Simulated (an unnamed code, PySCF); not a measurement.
Isomers of C3H6O: 1 is CC(C)=O, 2 is C1COC1; one conformer of each (the lowest of an xTB search), B3LYP-D3(BJ)/def2-TZVP minima.
Isomer 1 (charge 0, multiplicity 1):
```xyz
10

C     -1.26784    -0.15269     0.21511
C     -0.01247     0.63730    -0.08273
C      1.27379    -0.15368    -0.17562
O     -0.03584     1.83585    -0.23786
H     -1.43255    -0.90382    -0.56164
H     -1.15929    -0.69232     1.15936
H     -2.12493     0.51429     0.26864
H      1.46433    -0.67303     0.76715
H      1.19020    -0.92167    -0.94879
H      2.10459     0.50977    -0.40362
```
Isomer 2 (charge 0, multiplicity 1):
```xyz
10

C      0.0368     0.7439    -0.2858
C     -1.0186    -0.1776     0.3494
O     -0.0626    -1.2551     0.4799
C      0.9874    -0.4524    -0.1075
H      0.2901     1.6292     0.2938
H     -0.1585     1.0322    -1.3165
H     -1.8560    -0.4578    -0.2947
H     -1.4036     0.1392     1.3221
H      1.3685    -0.8995    -1.0292
H      1.8166    -0.3019     0.5885
```

No zero-point or thermal terms.

Cores are frozen in the correlated methods.

Codes used: unnamed code (Gaussian basis) for Hartree–Fock, density functionals and correlated methods; PySCF for the dispersion terms. Each number belongs to the level named beside it.

```json
[
 {"level": "HF/cc-pVDZ", "electronic energy of isomer 2 less that of isomer 1 (kJ/mol)": "147.0"},
 {"level": "PBE/def2-TZVPP", "electronic energy of isomer 2 less that of isomer 1 (kJ/mol)": "129.6"},
 {"level": "B3LYP/def2-TZVPP", "electronic energy of isomer 2 less that of isomer 1 (kJ/mol)": "139.8"},
 {"level": "B3LYP-D3(BJ)/def2-TZVPP", "electronic energy of isomer 2 less that of isomer 1 (kJ/mol)": "140.3"},
 {"level": "BHLYP-D4/def2-TZVPP", "electronic energy of isomer 2 less that of isomer 1 (kJ/mol)": "135.2"},
 {"level": "CAM-B3LYP/def2-TZVPP", "electronic energy of isomer 2 less that of isomer 1 (kJ/mol)": "133.0"},
 {"level": "wB97X-V/def2-TZVPP", "electronic energy of isomer 2 less that of isomer 1 (kJ/mol)": "(withheld)"},
 {"level": "B2PLYP-D4/def2-TZVPP", "electronic energy of isomer 2 less that of isomer 1 (kJ/mol)": "138.2"},
 {"level": "MP2/cc-pVTZ", "electronic energy of isomer 2 less that of isomer 1 (kJ/mol)": "131.6"}
]
```

Q: Some entries are withheld; supply them.

A: 
- wB97X-V/def2-TZVPP, electronic energy of isomer 2 less that of isomer 1 (kJ/mol): 122.4

The unnamed code is a quantum-chemistry and plane-wave program.
